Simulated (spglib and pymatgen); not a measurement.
Space group P-3m1 (No. 164); a = 5.964 Å, b = 5.964 Å, c = 7.769 Å, α = 90.00°, β = 90.00°, γ = 120.00°

```json
[
 {"atom": "K", "site": "2d", "symmetry": "3m.", "x": "0.6667", "y": "0.3333", "z": "0.2985"},
 {"atom": "Rb", "site": "1a", "symmetry": "-3m.", "x": "0.0000", "y": "0.0000", "z": "0.0000"},
 {"atom": "Lu", "site": "1b", "symmetry": "-3m.", "x": "0.0000", "y": "0.0000", "z": "0.5000"},
 {"atom": "V", "site": "2d", "symmetry": "3m.", "x": "0.3333", "y": "0.6667", "z": "0.2544"},
 {"atom": "O", "site": "2d", "symmetry": "3m.", "x": "0.3333", "y": "0.6667", "z": "0.0376"},
 {"atom": "O", "site": "6i", "symmetry": ".m.", "x": "0.1723", "y": "0.3446", "z": "0.3316"}
]
```

Expand the sites to the full conventional cell.

14 atoms, in fractional coordinates:

```tsv
atom	x	y	z
K	0.3333	0.6667	0.7015
K	0.6667	0.3333	0.2985
Rb	0.0000	0.0000	0.0000
Lu	0.0000	0.0000	0.5000
V	0.3333	0.6667	0.2544
V	0.6667	0.3333	0.7456
O	0.3333	0.6667	0.0376
O	0.6667	0.3333	0.9624
O	0.1723	0.3446	0.3316
O	0.1723	0.8277	0.3316
O	0.3446	0.1723	0.6684
O	0.6554	0.8277	0.3316
O	0.8277	0.1723	0.6684
O	0.8277	0.6554	0.6684
```

Structure: Materials Project mp-1211699, relaxed with DFT. Worked out with spglib and pymatgen to 0.01 Å.
